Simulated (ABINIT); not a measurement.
An input for ABINIT 10.8.3 (SrCl2 (Fm-3m)):

```
acell 3*1.0 Angstrom
rprim 
  -0.000000000000 3.488350000000 3.488350000000
  3.488350000000 -0.000000000000 3.488350000000
  3.488350000000 3.488350000000 -0.000000000000
ntypat 2
znucl 38 17
natom 3
typat 1 2 2
xred 
  0.000000000000 0.000000000000 0.000000000000
  0.250000000000 0.250000000000 0.250000000000
  0.750000000000 0.750000000000 0.750000000000
pp_dirpath "pseudos"
pseudos "Sr.upf, Cl.upf"
ecut 28
iscf -2
irdden 1
kptopt 0
nkpt 50
kpt 
  0.00000000 0.00000000 0.00000000
  0.06250000 0.00000000 0.06250000
  0.12500000 0.00000000 0.12500000
  0.18750000 0.00000000 0.18750000
  0.25000000 0.00000000 0.25000000
  0.31250000 0.00000000 0.31250000
  0.37500000 0.00000000 0.37500000
  0.43750000 0.00000000 0.43750000
  0.50000000 0.00000000 0.50000000
  0.51562500 0.03125000 0.51562500
  0.53125000 0.06250000 0.53125000
  0.54687500 0.09375000 0.54687500
  0.56250000 0.12500000 0.56250000
  0.57812500 0.15625000 0.57812500
  0.59375000 0.18750000 0.59375000
  0.60937500 0.21875000 0.60937500
  0.62500000 0.25000000 0.62500000
  0.37500000 0.37500000 0.75000000
  0.32812500 0.32812500 0.65625000
  0.28125000 0.28125000 0.56250000
  0.23437500 0.23437500 0.46875000
  0.18750000 0.18750000 0.37500000
  0.14062500 0.14062500 0.28125000
  0.09375000 0.09375000 0.18750000
  0.04687500 0.04687500 0.09375000
  0.00000000 0.00000000 0.00000000
  0.06250000 0.06250000 0.06250000
  0.12500000 0.12500000 0.12500000
  0.18750000 0.18750000 0.18750000
  0.25000000 0.25000000 0.25000000
  0.31250000 0.31250000 0.31250000
  0.37500000 0.37500000 0.37500000
  0.43750000 0.43750000 0.43750000
  0.50000000 0.50000000 0.50000000
  0.50000000 0.46875000 0.53125000
  0.50000000 0.43750000 0.56250000
  0.50000000 0.40625000 0.59375000
  0.50000000 0.37500000 0.62500000
  0.50000000 0.34375000 0.65625000
  0.50000000 0.31250000 0.68750000
  0.50000000 0.28125000 0.71875000
  0.50000000 0.25000000 0.75000000
  0.50000000 0.21875000 0.71875000
  0.50000000 0.18750000 0.68750000
  0.50000000 0.15625000 0.65625000
  0.50000000 0.12500000 0.62500000
  0.50000000 0.09375000 0.59375000
  0.50000000 0.06250000 0.56250000
  0.50000000 0.03125000 0.53125000
  0.50000000 0.00000000 0.50000000
istwfk *1
nband 19
nbdbuf 2
tolwfr 1e-08
nstep 40
prtwf 0
prtvol 0
indata_prefix "in"
outdata_prefix "out"
tmpdata_prefix "tmp"
```

```sh
OMP_NUM_THREADS=1 mpirun -n 4 abinit run.abi > log
```

Question: Estimate wall time and host memory on 4 MPI ranks of Arm Neoverse V1, shared host.

It took 21 s; on shared hardware allow 11 s to 42 s. Peak host memory was 0.32 GiB.

[Paths, hosts, dates, memory and timing lines, banners, echoed tables and standing remarks are left out of the program output.]

[Logs are printed without paths, hosts, clocks, repeated set-up lines and the standing remarks that a program may print on its own settings, such as how far it seeks lower states.]

[Runs of the session that timed out or met a known fault of the program may be left out.]

[Hosts, paths, dates, database ids (printed as entryN), source tags and the programs' standing remarks are cut or masked in the printed files.]

[G0W0 gaps are taken among the corrected bands and points alone; a level outside them can change the order at an edge.]

[Where the unnamed code stands beside ABINIT at settings called matched, ABINIT's density can come from a denser mesh and the files from another edition; pairs whose starting gaps differed by over 0.03 eV were left out, so agreement reads better than it is.]
